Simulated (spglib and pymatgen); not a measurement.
# Cu8SiSe6: a form to analyse

```
CELL_PARAMETERS angstrom
      7.30675     0.00000     0.00000
      0.00000     7.20177     0.00000
      0.00000     0.00000    10.21774
ATOMIC_POSITIONS crystal
  Si 0.00000 0.74820 0.49200
  Si 0.50000 0.25180 0.99200
  Cu 0.30630 0.15850 0.34410
  Cu 0.19370 0.84150 0.84410
  Cu 0.69370 0.15850 0.34410
  Cu 0.80630 0.84150 0.84410
  Cu 0.50000 0.73210 0.03490
  Cu 0.00000 0.26790 0.53490
  Cu 0.50000 0.59370 0.46540
  Cu 0.00000 0.40630 0.96540
  Cu 0.68770 0.51790 0.25150
  Cu 0.81230 0.48210 0.75150
  Cu 0.31230 0.51790 0.25150
  Cu 0.18770 0.48210 0.75150
  Cu 0.21460 0.89440 0.15620
  Cu 0.28540 0.10560 0.65620
  Cu 0.78540 0.89440 0.15620
  Cu 0.71460 0.10560 0.65620
  Se 0.76110 0.24850 0.11250
  Se 0.73890 0.75150 0.61250
  Se 0.23890 0.24850 0.11250
  Se 0.26110 0.75150 0.61250
  Se 0.50000 0.26600 0.51410
  Se 0.00000 0.73400 0.01410
  Se 0.50000 0.79940 0.26820
  Se 0.00000 0.20060 0.76820
  Se 0.50000 0.50380 0.86100
  Se 0.00000 0.49620 0.36100
  Se 0.50000 0.99530 0.86080
  Se 0.00000 0.00470 0.36080
```

Task: Write the same structure as an XYZ file.

Result: 
```xyz
30
Lattice="7.3068 0.0000 0.0000 0.0000 7.2018 0.0000 0.0000 0.0000 10.2177" Properties=species:S:1:pos:R:3 pbc="T T T"
Si     0.0000     5.3884     5.0271
Si     3.6534     1.8134    10.1360
Cu     2.2381     1.1415     3.5159
Cu     1.4153     6.0603     8.6248
Cu     5.0687     1.1415     3.5159
Cu     5.8914     6.0603     8.6248
Cu     3.6534     5.2724     0.3566
Cu     0.0000     1.9294     5.4655
Cu     3.6534     4.2757     4.7553
Cu     0.0000     2.9261     9.8642
Cu     5.0249     3.7298     2.5698
Cu     5.9353     3.4720     7.6786
Cu     2.2819     3.7298     2.5698
Cu     1.3715     3.4720     7.6786
Cu     1.5680     6.4413     1.5960
Cu     2.0853     0.7605     6.7049
Cu     5.7387     6.4413     1.5960
Cu     5.2214     0.7605     6.7049
Se     5.5612     1.7896     1.1495
Se     5.3990     5.4121     6.2584
Se     1.7456     1.7896     1.1495
Se     1.9078     5.4121     6.2584
Se     3.6534     1.9157     5.2529
Se     0.0000     5.2861     0.1441
Se     3.6534     5.7571     2.7404
Se     0.0000     1.4447     7.8493
Se     3.6534     3.6283     8.7975
Se     0.0000     3.5735     3.6886
Se     3.6534     7.1679     8.7954
Se     0.0000     0.0338     3.6866
```

The structure is the DFT-relaxed one (GGA, GGA+U or r2SCAN) of Materials Project entry mp-10428. Worked out with spglib and pymatgen to 0.01 Å.
